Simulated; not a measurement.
# BaMgHN (built on the sites of a database entry of Ba2HN): from the cell to its phonons, part 2 of 2

The cell of BaMgHN (built on the sites of a database entry of Ba2HN) is at rest. What are its phonons? After the zone centre comes a 2×2×2 q mesh on a 10×10×10 k mesh.

DFT LDA, scalar-relativistic, plane waves, PAW.

So far. Step 2 (Zone-centre response): Before it was imposed, the acoustic sum rule was missed by 4.2e-5 eV/Å² and the charge sum rule by 0.0011 e. Small misses are needed for a sound result but don't prove that mesh and cutoff are converged. The lowest optical mode is real, 141 cm⁻¹.

The structure was built from a prototype and need not be the compound's stable phase.

### Step 3. The dispersion

Stability and thermal properties need the whole zone. Linear response on a 2×2×2 q mesh gives force constants as far as a supercell of that size would, and the tensors from the zone-centre run are typed in so that the long-range dipole term is interpolated apart.

The input, input.yaml:

```yaml
crystal:
  lattice:
    - [1.7364178466, 1.0025229554, 6.0024069404]
    - [-1.7364178466, 1.0025229554, 6.0024069404]
    - [0.0, -2.0050409781, 6.0024077642]
  atoms:
    - { symbol: Mg, position: [0.2367323637, 0.2367323637, 0.2367323637] }
    - { symbol: Ba, position: [0.7633362164, 0.7633362164, 0.7633362164] }
    - { symbol: H, position: [-0.0176594457, -0.0176594457, -0.0176594457] }
    - { symbol: "N", position: [0.5175908657, 0.5175908657, 0.5175908657] }
kpoints:
  mp_grid: { grid: [10, 10, 10] }
hamiltonian:
  xc: lda
scf:
  occupations: { method: fixed }
output:
  eigenvalues: true
phonons:
  method: dfpt
  qmesh: [2, 2, 2]
  temperatures: { t_max: 1000, t_step: 50 }
  qpath:
    path:
      - [[0.0, 0.0, 0.0], [-0.5, -0.5, -0.5], [-0.5, -0.18526376, -0.81473624]]
      - [[-0.18526376, 0.18526376, -0.5], [0.0, 0.0, -0.5], [0.0, 0.0, 0.0], [0.0, 0.34263188, -0.34263188]]
      - [[-0.34263188, 0.0, -0.65736812], [-0.5, 0.0, -0.5], [0.0, 0.0, 0.0]]
    npoints: 10
  non_analytic_term:
    high_frequency_dielectric_tensor: [[8.6044, 0.0, 0.0], [0.0, 8.6044, 0.0], [0.0, 0.0, 6.8696]]
    born_effective_charges:
      - { species: Mg, tensor: [[2.158, 0.0, 0.0], [0.0, 2.158, 0.0], [0.0, 0.0, 1.9976]] }
      - { species: Ba, tensor: [[2.8055, 0.0, 0.0], [0.0, 2.8055, 0.0], [0.0, 0.0, 2.0124]] }
      - { species: H, tensor: [[-1.2741, 0.0, 0.0], [0.0, -1.2741, 0.0], [0.0, 0.0, -1.3176]] }
      - { species: "N", tensor: [[-3.6895, 0.0, 0.0], [0.0, -3.6895, 0.0], [0.0, 0.0, -2.6924]] }
    source: "zone-centre run at this cell"
```

Started as:

```bash
$ dft run input.yaml --threads 4 --pin off --max-ram 7168MiB --backend cpu --events-out ev --progress --plain --runs-dir out
```

Numbers of over 12 decimals in the logs are rounded to 6 here.

The program printed:

```text
Warning: phonons: the dynamical matrix that this run interpolates holds no multipole term above the dipole-dipole one, and a site of this crystal is no centre of inversion, so its interpolated transverse optical and acoustic branches and sound speeds can stay off near Gamma, and the density of states and the thermodynamics with them. What a run solves at a wave vector of phonons.qpoints, Gamma apart, where the deck admits one, is free of this, and under fd what a larger phonons.supercell samples
[...]
Crystal: 4 atoms, lattice volume = 62.694 Å³
Basis set: ecut = 420 eV, 1239 PW (Γ), exchange–correlation on 90×90×90 points (8 copies of the dense FFT grid, shifted against one another)
Bands: 17, of which v1, the nominal top of the filled ones, is band 13 counted from 1 (12 counted from 0)
Symmetry: 6 space group operations
k-points: 116 of 1000 (time reversal used)
[...]
SCF iter   1: F=—  HF=-8072.521646 eV  |F-HF|=—  |Δ(HF+E_count)|=         —  Δρ=1.00e-2  dr2=6.53e-2  ethr=1.77e-3  ⟨swp⟩=4.6  Hψ=9578  notcnv=0  defer=182
[...]
SCF iter  10: F=-8072.501561 eV  HF=-8072.501561 eV  |F-HF|=9.09e-13  |Δ(HF+E_count)|=  2.18e-11  Δρ=8.24e-8  dr2=2.47e-12  ethr=1.00e-12  ⟨swp⟩=9.2  Hψ=13860  notcnv=0
SCF 1 converged in 10 iterations: F = -8072.501561 eV  dr2 = 2.47e-12
[...]
NSCF: frozen V_eff on 116 k-points
[...]
DFPT response loops at q = (0, 0, 0) (fractional): preconditioner auto → Resta (q_TF=auto, 2.356 Å⁻¹)  ε∞=7.3 (no band partly filled); β = 1.00, the filter's whole step (`scf.mixing.beta` (0.50) is not read by the response loops at its default; to damp them type it under 1.00, their step now; it binds the ground state too); Broyden in place of MSR1
[...]
SCF converged after 10 iterations
Free energy (F): -8072.501561 eV
[...]
Internal energy: -8072.501561 eV  (E = F + TS)
E sigma→0 (E₀):  -8072.501561 eV
Fermi energy:    7.944058 eV
[...]
--- Band table (eV; the first three rows and the last of 116) ---
  k-point 0: bands = [... 9 lower, 4.2864, 6.5677, 7.5511, 7.5511, 11.0020, 12.8468, 12.8468, 13.4761]
  k-point 1: bands = [... 9 lower, 4.2378, 6.7983, 7.4948, 7.5581, 11.0475, 12.1837, 13.0017, 13.4639]
  k-point 2: bands = [... 9 lower, 4.2086, 6.8522, 7.5396, 7.6356, 10.7000, 11.8084, 13.2767, 13.5214]
  k-point 115: bands = [... 9 lower, 3.7270, 7.4008, 7.5658, 7.5658, 9.9716, 12.7243, 12.8284, 12.8284]
--- Phonons (Γ-DFPT): 8 representative perturbations + reference (Σ response iterations 26) ---
  ASR residual: 4.633e-5 → 0.000e0 eV/Å²; symmetrization residual: 3.769e-5 eV/Å²
  ASR residual per site (eV/Å²): 4.63e-5 5.18e-6 7.23e-6 9.95e-6
[...]
--- Phonons (arbitrary-q DFPT): 4 irreducible q on the 2×2×2 mesh ---
  q = [0.0000, 0.0000, 0.0000] (star 1, of the zone-centre solve; hermiticity 3.63e-6, symmetrization 1.81e-6): 0.00 0.00 0.00 140.81 140.81 237.38 237.38 301.68 396.16 408.85 408.85 780.47
  q = [0.0000, 0.0000, -0.5000] (star 3, 12 solved perturbations on 282 of 1000 k-point pairs; hermiticity 5.86e-8, symmetrization 6.39e-13): -36.73 87.93 95.74 114.26 215.27 269.02 312.91 315.59 438.14 484.52 636.93 753.27
  q = [0.0000, -0.5000, -0.5000] (star 3, 8 solved perturbations in 3144 linear systems a pass and spin channel, the states on 504 of 1000 k-point pairs; hermiticity 7.86e-5, symmetrization 3.93e-5): 56.94 71.22 107.97 135.59 209.66 260.74 332.53 365.66 400.03 453.18 639.93 757.94
[...]
sum rule: each row above includes the acoustic sum rule's correction from the zone centre's row sums; it moved no ω² by more than (1.40 cm⁻¹)²
  mesh force constants: q→R imaginary residual 0.00e0; ASR residual 4.633e-5 → 0.000e0 eV/Å²; symmetrization residual 4.441e-15 eV/Å²
  interpolated dispersion: 74 rows × 12 modes
  density of states and harmonic sums: on the 22×22×22 q-mesh, interpolated from the force constants of a 2×2×2 supercell (with the dipole–dipole term of supplied tensors)
  largest difference from the sums on the solved wave vectors: F 1.96e-1 eV, S 2.78e-4 and C_V 8.11e-5 eV/K
  zero-point energy: 0.231577 eV/cell   skipped modes (ω ≤ 0): 97, of them read as no rigid motion or as one in doubt: 94 (5.325e-2 modes/cell left out, lowest -36.73 cm⁻¹)   left out of the sums: 4.46e-3 of the cell's modes: C_V's classical limit lies that fraction below 3 k_B per atom; for a crystal, a wire or a layer, F and S can be off by more, and a phonons.interpolated_qmesh denser along its periods is the remedy for the sampling
```

Wall time 9.2 min (4 threads of Arm Neoverse V1, shared host); peak memory 1.7 GiB.

Numbers from this step:

* gap on the k-mesh: 1.141 eV
* sum-rule residual before enforcement: 4.63e-5 eV/Å²
* lowest frequency on the path: -36.73 cm⁻¹
* highest frequency on the path or at a solved wavevector: 874.4 cm⁻¹
* lowest mode on the q mesh (acoustic modes at Γ apart): -36.73 cm⁻¹

Frequencies (cm⁻¹) solved at each irreducible wavevector; negative means imaginary. Frequencies by wavevector, by row:

| q in reciprocal lattice units | star | mode 1 | mode 2 | mode 3 | mode 4 | mode 10 | mode 11 | mode 12 |
| --- | --- | --- | --- | --- | --- | --- | --- | --- |
| 0 0 0 | 1 | 0 | 0 | 0 | 140.8 | 408.9 | 408.9 | 780.5 |
| 0 0 -0.5 | 3 | -36.7 | 87.9 | 95.7 | 114.3 | 484.5 | 636.9 | 753.3 |
| 0 -0.5 -0.5 | 3 | 56.9 | 71.2 | 108 | 135.6 | 453.2 | 639.9 | 757.9 |
| -0.5 -0.5 -0.5 | 1 | -28.5 | -28.5 | 84.5 | 123.3 | 359.5 | 529.5 | 874.3 |

Interpolated from a 2×2×2 q mesh, rough between the solved points, with the LO-TO term (at Γ the limit along the path; where Γ stands inside the path, tables give the limit on arrival). The phonon branches at the labelled points (cm⁻¹):

| point | branch 1 | branch 2 | branch 3 | branch 4 | branch 9 | branch 10 | branch 11 | branch 12 |
| --- | --- | --- | --- | --- | --- | --- | --- | --- |
| Γ | 0 | 0 | 0 | 141 | 409 | 409 | 528 | 874 |
| halfway | -21 | -21 | 59 | 130 | 392 | 392 | 528 | 874 |
| T | -28 | -28 | 84 | 123 | 360 | 360 | 530 | 874 |
| halfway | 44 | 69 | 103 | 143 | 409 | 448 | 593 | 782 |
| H2 | 50 | 87 | 99 | 194 | 423 | 533 | 561 | 754 |
| jump to H0 | 50 | 87 | 99 | 194 | 423 | 533 | 561 | 754 |
| halfway | 73 | 82 | 96 | 163 | 452 | 488 | 605 | 752 |
| L | -37 | 88 | 96 | 114 | 438 | 484 | 637 | 753 |
| halfway | 46 | 51 | 104 | 120 | 400 | 472 | 598 | 760 |
| Γ | 0 | 0 | 0 | 141 | 408 | 409 | 560 | 783 |
| halfway | 49 | 67 | 110 | 151 | 414 | 467 | 605 | 754 |
| S0 | 54 | 86 | 99 | 196 | 422 | 536 | 557 | 754 |
| jump to S2 | 54 | 86 | 99 | 196 | 422 | 536 | 557 | 754 |
| halfway | 42 | 84 | 102 | 167 | 432 | 466 | 614 | 757 |
| F | 57 | 71 | 108 | 136 | 400 | 453 | 640 | 758 |
| halfway | 42 | 43 | 106 | 127 | 400 | 454 | 602 | 767 |
| Γ | 0 | 0 | 0 | 141 | 408 | 409 | 556 | 791 |

The phonon density of states has structure finer than the step of the table below, so its rows give means over 25 cm⁻¹, whole bins alone (the curve runs from -35 to 875 cm⁻¹). Peaks (cm⁻¹: height): 55.0: 0.0444, 105.0: 0.0563, 215.0: 0.0391, 255.0: 0.0341, 305.0: 0.0308, 435.0: 0.0267, 755.0: 0.0542.

Tetrahedra on a 22×22×22 mesh, mean over bins of 10 cm-1. Interpolated from a 2×2×2 q mesh, rough between the solved points. Table of phonon density of states by wavenumber; means over each step:

wavenumber (cm⁻¹), phonon density of states (1/cm⁻¹/cell) and a bar:
```
        0     0.0018 ##
       25     0.0083 #######
       50     0.0360 ##############################
       75     0.0345 #############################
      100     0.0335 ############################
      125     0.0233 ###################
      150     0.0164 ##############
      175     0.0113 #########
      200     0.0140 ############
      225     0.0207 #################
      250     0.0227 ###################
      275     0.0167 ##############
      300     0.0258 #####################
      325     0.0236 ####################
      350     0.0195 ################
      375     0.0118 ##########
      400     0.0162 ##############
      425     0.0191 ################
      450     0.0220 ##################
      475     0.0166 ##############
      500     0.0037 ###
      525     0.0018 #
      550     0.0026 ##
      575     0.0069 ######
      600     0.0161 #############
      625     0.0126 ##########
      650     0.0014 #
      675     0.0000 
      700     0.0000 
      725     0.0000 
      750     0.0220 ##################
      775     0.0124 ##########
      800     0.0030 ###
      825     0.0015 #
      850     0.0009 #
```

The partial phonon density of states has structure finer than the step of the table below, so its rows give means over 50 cm⁻¹, whole bins alone (the curve runs from -45.1 to 911 cm⁻¹). Peaks (cm⁻¹: height): Ba 57.1: 0.0340, 105.2: 0.0348; H 309.5: 0.00709, 405.7: 0.00831, 604.0: 0.0145, 754.3: 0.0333; Mg 135.2: 0.0155, 219.4: 0.0244, 255.4: 0.0247; N 303.5: 0.0164, 339.6: 0.0157, 459.8: 0.0178, 604.0: 0.00281.

Phonopy on the run's constants, 19x19x19 mesh, Gaussian sigma 6.8 cm-1. Interpolated from a 2×2×2 q mesh, rough between the solved points. Partial phonon density of states against wavenumber; means over each step; values in 1/cm⁻¹/cell:

| wavenumber (cm⁻¹) | Ba | H | Mg | N |
| --- | --- | --- | --- | --- |
| 0 | 0.00168 | 6.2e-5 | 3.8e-4 | 1.7e-4 |
| 50 | 0.0252 | 5.5e-4 | 0.00313 | 0.00142 |
| 100 | 0.0249 | 6.4e-4 | 0.00440 | 9.6e-4 |
| 150 | 0.00300 | 0.00124 | 0.0115 | 8.9e-4 |
| 200 | 0.00185 | 0.00114 | 0.0130 | 9.2e-4 |
| 250 | 9.7e-4 | 0.00138 | 0.0159 | 0.00154 |
| 300 | 0.00144 | 0.00476 | 0.00500 | 0.0107 |
| 350 | 5.9e-4 | 0.00357 | 0.00229 | 0.0123 |
| 400 | 7.1e-5 | 0.00551 | 0.00135 | 0.00820 |
| 450 | 7.4e-5 | 0.00490 | 0.00139 | 0.0151 |
| 500 | 1.1e-5 | 0.00212 | 2.9e-4 | 0.00308 |
| 550 | 2.9e-5 | 0.00164 | 2.9e-4 | 0.00121 |
| 600 | 3.9e-5 | 0.0106 | 7.6e-4 | 0.00223 |
| 650 | 4.8e-6 | 0.00273 | 1.5e-4 | 4.7e-4 |
| 700 | 0 | 5.6e-7 | 0 | 0 |
| 750 | 4.7e-6 | 0.0147 | 9.1e-5 | 5.3e-4 |
| 800 | 3.7e-6 | 0.00351 | 2.7e-5 | 2.1e-4 |
| 850 | 0 | 8.2e-4 | 5.7e-6 | 2.0e-5 |

Symmetry leaves 4 wavevectors to solve. The lowest mode among them, the acoustic zeros apart, lies at q = (0, 0, -0.5) and is imaginary, 36.7i cm⁻¹, so the energy falls along it.

### Step 4. Another isotope, element Ba, natural mass 137.327 amu

An isotope changes the mass and not the force constants, so no new electronic calculation is needed; the shifts show which modes move this element.

The same force constants with the mass of Ba changed from 137.327 to 133.905 u (phonopy, no LO-TO term). Both lists are sorted by frequency; levels can cross, so a row need not hold one and the same mode. Modes under 3 cm⁻¹ are left out. Isotope shifts, by row, the first 40 of 45 rows:

| q | rank | natural mass (cm⁻¹) | changed mass (cm⁻¹) |
| --- | --- | --- | --- |
| 0 0 0 | 4 | 140.8 | 141.2 |
| 0 0 0 | 5 | 140.8 | 141.2 |
| 0 0 0 | 6 | 237.4 | 237.5 |
| 0 0 0 | 7 | 237.4 | 237.5 |
| 0 0 0 | 8 | 301.7 | 302.5 |
| 0 0 0 | 9 | 396.2 | 396.2 |
| 0 0 0 | 10 | 408.9 | 408.9 |
| 0 0 0 | 11 | 408.9 | 408.9 |
| 0 0 0 | 12 | 780.5 | 780.5 |
| 0 0 -0.5 | 1 | -36.73 | -36.91 |
| 0 0 -0.5 | 2 | 87.93 | 88.97 |
| 0 0 -0.5 | 3 | 95.74 | 96.46 |
| 0 0 -0.5 | 4 | 114.3 | 115.6 |
| 0 0 -0.5 | 5 | 215.3 | 215.4 |
| 0 0 -0.5 | 6 | 269 | 269.1 |
| 0 0 -0.5 | 7 | 312.9 | 313 |
| 0 0 -0.5 | 8 | 315.6 | 315.9 |
| 0 0 -0.5 | 9 | 438.1 | 438.1 |
| 0 0 -0.5 | 10 | 484.5 | 484.5 |
| 0 0 -0.5 | 11 | 636.9 | 636.9 |
| 0 0 -0.5 | 12 | 753.3 | 753.3 |
| 0 -0.5 -0.5 | 1 | 56.94 | 57.54 |
| 0 -0.5 -0.5 | 2 | 71.22 | 72.04 |
| 0 -0.5 -0.5 | 3 | 108 | 109.2 |
| 0 -0.5 -0.5 | 4 | 135.6 | 135.7 |
| 0 -0.5 -0.5 | 5 | 209.7 | 210.1 |
| 0 -0.5 -0.5 | 6 | 260.7 | 260.8 |
| 0 -0.5 -0.5 | 7 | 332.5 | 332.9 |
| 0 -0.5 -0.5 | 8 | 365.7 | 365.7 |
| 0 -0.5 -0.5 | 9 | 400 | 400 |
| 0 -0.5 -0.5 | 10 | 453.2 | 453.2 |
| 0 -0.5 -0.5 | 11 | 639.9 | 639.9 |
| 0 -0.5 -0.5 | 12 | 757.9 | 758 |
| -0.5 -0.5 -0.5 | 1 | -28.52 | -28.75 |
| -0.5 -0.5 -0.5 | 2 | -28.52 | -28.75 |
| -0.5 -0.5 -0.5 | 3 | 84.5 | 85.4 |
| -0.5 -0.5 -0.5 | 4 | 123.3 | 123.8 |
| -0.5 -0.5 -0.5 | 5 | 123.3 | 123.8 |
| -0.5 -0.5 -0.5 | 6 | 293.1 | 293.6 |
| -0.5 -0.5 -0.5 | 7 | 322.2 | 322.2 |

A mode of this element alone would shift by +1.27 %. The highest zone-centre frequency without the field goes from 780.5 to 780.5 cm⁻¹ (+0.0 %). The product of the frequency ratios over all optical modes at Γ is 1.009; the product rule, (m/m′)^(3k/2) (M′/M)^(3/2) with k = 1 such atoms and M the mass of the cell, gives 1.009.

### Step 5. Another isotope, element H, natural mass 1.008 amu

The same for H, from 1.01 to 2.01 u.

The same force constants with the mass of H changed from 1.008 to 2.014 u (phonopy, no LO-TO term). Both lists are sorted by frequency; levels can cross, so a row need not hold one and the same mode. Modes under 3 cm⁻¹ are left out. Isotope shifts, by row, the first 40 of 45 rows:

| q | rank | natural mass (cm⁻¹) | changed mass (cm⁻¹) |
| --- | --- | --- | --- |
| 0 0 0 | 4 | 140.8 | 140.2 |
| 0 0 0 | 5 | 140.8 | 140.2 |
| 0 0 0 | 6 | 237.4 | 183.5 |
| 0 0 0 | 7 | 237.4 | 183.5 |
| 0 0 0 | 8 | 301.7 | 299.2 |
| 0 0 0 | 9 | 396.2 | 375.8 |
| 0 0 0 | 10 | 408.9 | 377 |
| 0 0 0 | 11 | 408.9 | 377 |
| 0 0 0 | 12 | 780.5 | 588.5 |
| 0 0 -0.5 | 1 | -36.73 | -33.89 |
| 0 0 -0.5 | 2 | 87.93 | 87.71 |
| 0 0 -0.5 | 3 | 95.74 | 93.25 |
| 0 0 -0.5 | 4 | 114.3 | 114.2 |
| 0 0 -0.5 | 5 | 215.3 | 206 |
| 0 0 -0.5 | 6 | 269 | 267.3 |
| 0 0 -0.5 | 7 | 312.9 | 277.9 |
| 0 0 -0.5 | 8 | 315.6 | 307.3 |
| 0 0 -0.5 | 9 | 438.1 | 388.4 |
| 0 0 -0.5 | 10 | 484.5 | 472.3 |
| 0 0 -0.5 | 11 | 636.9 | 487 |
| 0 0 -0.5 | 12 | 753.3 | 548 |
| 0 -0.5 -0.5 | 1 | 56.94 | 56.45 |
| 0 -0.5 -0.5 | 2 | 71.22 | 70.75 |
| 0 -0.5 -0.5 | 3 | 108 | 108 |
| 0 -0.5 -0.5 | 4 | 135.6 | 127.8 |
| 0 -0.5 -0.5 | 5 | 209.7 | 199.5 |
| 0 -0.5 -0.5 | 6 | 260.7 | 258.9 |
| 0 -0.5 -0.5 | 7 | 332.5 | 301.7 |
| 0 -0.5 -0.5 | 8 | 365.7 | 323 |
| 0 -0.5 -0.5 | 9 | 400 | 366.4 |
| 0 -0.5 -0.5 | 10 | 453.2 | 428 |
| 0 -0.5 -0.5 | 11 | 639.9 | 507.3 |
| 0 -0.5 -0.5 | 12 | 757.9 | 557 |
| -0.5 -0.5 -0.5 | 1 | -28.52 | -28.23 |
| -0.5 -0.5 -0.5 | 2 | -28.52 | -28.23 |
| -0.5 -0.5 -0.5 | 3 | 84.5 | 84.5 |
| -0.5 -0.5 -0.5 | 4 | 123.3 | 120.8 |
| -0.5 -0.5 -0.5 | 5 | 123.3 | 120.8 |
| -0.5 -0.5 -0.5 | 6 | 293.1 | 235.2 |
| -0.5 -0.5 -0.5 | 7 | 322.2 | 235.2 |

A mode of this element alone would shift by -29.26 %. The highest zone-centre frequency without the field goes from 780.5 to 588.5 cm⁻¹ (-24.6 %). The product of the frequency ratios over all optical modes at Γ is 0.357; the product rule, (m/m′)^(3k/2) (M′/M)^(3/2) with k = 1 such atoms and M the mass of the cell, gives 0.357.

### Step 6. Isotope substitution, element Mg, natural mass 24.305 amu

The same for Mg, from 24.30 to 25.98 u.

A mode of this element alone would shift by -3.28 %. The highest zone-centre frequency without the field goes from 780.5 to 780.4 cm⁻¹ (-0.0 %). The product of the frequency ratios over all optical modes at Γ is 0.918; the product rule, (m/m′)^(3k/2) (M′/M)^(3/2) with k = 1 such atoms and M the mass of the cell, gives 0.918.

### Step 7. Isotope substitution, element N, natural mass 14.007 amu

The same for N, from 14.01 to 15.00 u.

A mode of this element alone would shift by -3.37 %. The highest zone-centre frequency without the field goes from 780.5 to 777.9 cm⁻¹ (-0.3 %). The product of the frequency ratios over all optical modes at Γ is 0.910; the product rule, (m/m′)^(3k/2) (M′/M)^(3/2) with k = 1 such atoms and M the mass of the cell, gives 0.910.

### Step 8. Summary of results

```
space group (within 0.01 Å)                             : R3m
volume per atom                                         : 15.7 Å³
gap on the k-mesh                                       : 1.22 eV
highest optical mode at the zone centre (no LO-TO term) : 780 cm⁻¹
top of the zone-centre spectrum with the field          : 874 cm⁻¹
lowest optical zone-centre mode                         : 141 cm⁻¹
mean high-frequency dielectric constant                 : 8.03
mean static dielectric constant                         : 37.2
largest Born charge (third of the trace)                : -3.36 e
lowest mode on the q mesh (acoustic modes at Γ apart)   : -36.7 cm⁻¹
highest frequency on the path or at a solved wavevector : 874 cm⁻¹
imaginary modes on the 2×2×2 q mesh                     : yes
```

In words: Modes are clearly imaginary (beyond 10i cm⁻¹) at 2 of the 4 irreducible wavevectors, most at q = (0, 0, -0.5) (36.7i cm⁻¹), so this structure is not a minimum of the energy. Without the field, the optical modes at Γ span 141 to 780 cm⁻¹. The highest mode in this list at Γ, 780.5 cm⁻¹, is mostly motion of H (90 % of the kinetic energy). With the macroscopic field of the longitudinal modes the top of the zone-centre spectrum lies at 874 cm⁻¹, against 780 cm⁻¹ without it. Lattice motion raises the mean dielectric constant from 8.026 to 37.22. The strongest infrared line is at 238 cm⁻¹. Averaged over orientations, the strongest Raman line at 532 nm and 300 K is at 238 cm⁻¹, among the modes without the field; their longitudinal partners can be Raman active too. The tensors are the static, non-resonant ones, while 532 nm light (2.33 eV) lies above the computed gap. The q mesh stands for a supercell only 6.9 Å across, so branches between the solved wavevectors are rough. The program warns that the interpolation holds no quadrupole term, so branches close to Γ can be off in this crystal. Spin-orbit coupling is left out, which can matter for the heavy elements here. The starting cell was built on a prototype and not taken from a measurement, so the phase need not exist. These are harmonic frequencies at zero temperature: anharmonic shifts, linewidths and thermal expansion are left out.

[Logs are printed without paths, hosts, clocks, repeated set-up lines and the standing remarks that a program may print on its own settings, such as how far it seeks lower states.]

[Hosts, paths, dates, database ids (printed as entryN), source tags and the programs' standing remarks are cut or masked in the printed files.]
